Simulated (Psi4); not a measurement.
C$_{4}$H$_{9}$O$_{2}$ (SMILES CCOC(C)=[OH+]), charge +1, singlet, geometry from GFN2-xTB, atoms displaced at random by about 0.03 Å a coordinate; R2SCAN/STO-3G, gradient run with Psi4.

Input for Psi4:
```
memory 2 GB

molecule {
1 1
C     2.42595259   -1.01062701   -0.18441025
C     1.43406968   -0.09917899    0.39412078
O     0.14931905   -0.31972215   -0.30286894
C    -0.87728227    0.29818521    0.00783261
C    -2.17158966   -0.06417641   -0.71702754
O    -0.84805374    1.22440312    0.84252101
H     2.17827439   -2.09853065   -0.08704274
H     2.47187627   -0.80133984   -1.32442520
H     3.41819223   -0.83838174    0.19429148
H     1.26254407   -0.27376498    1.47607095
H     1.69358623    0.99668911    0.28216994
H    -1.99449107   -0.87287345   -1.39597059
H    -2.50896494    0.79177919   -1.24109523
H    -2.95903095   -0.36603801   -0.00664581
H    -1.70250371    1.76157845    1.05992638
symmetry c1
no_reorient
no_com
}

set {
  basis sto-3g
}

gradient('r2scan')
print_variables()
```

What the program printed (banner, timings and long lists left out):

```
gradient() will perform analytic gradient computation.

   => Loading Basis Set <=

    Name: STO-3G
    Role: ORBITAL
    Keyword: BASIS

         ---------------------------------------------------------
                                   SCF
               by Justin Turney, Rob Parrish, Andy Simmonett
                          and Daniel G. A. Smith
                              RKS Reference
         ---------------------------------------------------------

  ==> Geometry <==

    Molecular point group: c1
    Full point group: C1

    Geometry (in Angstrom), charge = 1, multiplicity = 1:

       Center              X                  Y                   Z               Mass
    ------------   -----------------  -----------------  -----------------  -----------------
         C            2.425952590000    -1.010627010000    -0.184410250000    12.000000000000
         C            1.434069680000    -0.099178990000     0.394120780000    12.000000000000
         O            0.149319050000    -0.319722150000    -0.302868940000    15.994914619570
         C           -0.877282270000     0.298185210000     0.007832610000    12.000000000000
         C           -2.171589660000    -0.064176410000    -0.717027540000    12.000000000000
         O           -0.848053740000     1.224403120000     0.842521010000    15.994914619570
         H            2.178274390000    -2.098530650000    -0.087042740000     1.007825032230
         H            2.471876270000    -0.801339840000    -1.324425200000     1.007825032230
         H            3.418192230000    -0.838381740000     0.194291480000     1.007825032230
         H            1.262544070000    -0.273764980000     1.476070950000     1.007825032230
         H            1.693586230000     0.996689110000     0.282169940000     1.007825032230
         H           -1.994491070000    -0.872873450000    -1.395970590000     1.007825032230
         H           -2.508964940000     0.791779190000    -1.241095230000     1.007825032230
         H           -2.959030950000    -0.366038010000    -0.006645810000     1.007825032230
         H           -1.702503710000     1.761578450000     1.059926380000     1.007825032230

  Running in c1 symmetry.

  Rotational constants: A =      0.27406  B =      0.06844  C =      0.05656 [cm^-1]
  Rotational constants: A =   8216.23067  B =   2051.87529  C =   1695.53788 [MHz]
  Nuclear repulsion =  255.368976798558492

  Charge       = 1
  Multiplicity = 1
  Electrons    = 48
[...]
  @DF-RKS Final Energy:  -303.96484909864273
    Total Energy =                       -303.9648490986427305
[...]

    Deriv               =              1
    GGA                 =           TRUE
    Meta                =           TRUE

    Exchange Hybrid     =          FALSE
    MP2 Hybrid          =          FALSE

   => Exchange Functionals <=

    1.0000   XC_MGGA_X_R2SCAN

   => Correlation Functionals <=

    1.0000   XC_MGGA_C_R2SCAN

   => LibXC Density Thresholds  <==

    XC_MGGA_C_R2SCAN:  1.00E-15
    XC_MGGA_X_R2SCAN:  1.00E-11

   => Molecular Quadrature <=

    Radial Scheme          =       TREUTLER
    Pruning Scheme         =           NONE
    Nuclear Scheme         =       TREUTLER

    Blocking Scheme        =         OCTREE
    BS radius alpha        =              1
    Pruning alpha          =              1
    Radial Points          =             75
    Spherical Points       =            302
    Total Points           =         317821
    Total Blocks           =           2411
    Max Points             =            256
    Max Functions          =             37
    Weights Tolerance      =       1.00E-15

  -Total Gradient:
     Atom            X                  Y                   Z
    ------   -----------------  -----------------  -----------------
       1       -0.014525647917     0.041557064694     0.086380568738
       2        0.001832073614    -0.053345334209    -0.044890250636
       3       -0.092032513586     0.084412140157     0.047769712202
       4        0.137030371075     0.020822336303     0.056443480175
       5        0.000806778225     0.018354853127    -0.023350129892
       6       -0.022268622415    -0.117850113162    -0.114014324901
       7       -0.000158129399    -0.016522851842    -0.005636932590
       8       -0.001552516736     0.007859205259    -0.037514893225
       9       -0.016343384026    -0.005743965509    -0.012864982033
      10        0.004374652211     0.001900845663    -0.002833828099
      11        0.001783019097     0.013573672607     0.002493288700
      12       -0.004621019161     0.017528802610     0.016696066640
      13        0.013061524223    -0.030686379109     0.021527721070
      14       -0.002670709691    -0.000324962275    -0.003768404567
      15       -0.004629599572     0.018339255832     0.013037457356

  Variable Map:
  ----------------------------------------------------------------------------
[...]
  Array Variable Map:
  ----------------------------------------------------------------------------
[...]
[...]
```
